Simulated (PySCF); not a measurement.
Gas-phase reaction: 3 CHF + 3 HF + C₃H₆ (cyclic) → 6 CH₂F

Energies from PySCF, thermal terms from the rigid-rotor harmonic-oscillator model, ideal gas at 1 bar. † marks an energy on the PBE0/def2-TZVP geometry and frequencies. Open shells (unrestricted): CH₂F (multiplicity 2); the rest are closed-shell singlets. CHF, CH₂F: computed as isolated molecules; such fragments, hydroxides, amides, oligomers or adducts are transient or little studied in the gas. The harmonic model lacks anharmonicity and excited electronic states, which grow with temperature; levels with a mode under 35 cm⁻¹ are left out.

```
level               ΔE electronic, kJ  ΔH°(298 K), kJ  ΔS°(298 K), J/K  ΔG°(1000 K), kJ
------------------  -----------------  --------------  ---------------  ---------------
HF/def2-TZVP†                    -163            -165              -11             -153
M06-2X/def2-TZVP†                  88              86              -11               98
PBE/def2-TZVP†                     15              13              -11               24
LDA/def2-TZVP†                     49              47              -11               58
ωB97M-V/def2-TZVP†                109             108              -11              119
ωB97X-V/def2-TZVP†                 70              68              -11               79
```
ΔH° is lowest at HF/def2-TZVP† and highest at ωB97M-V/def2-TZVP†. No reference value is set beside these.
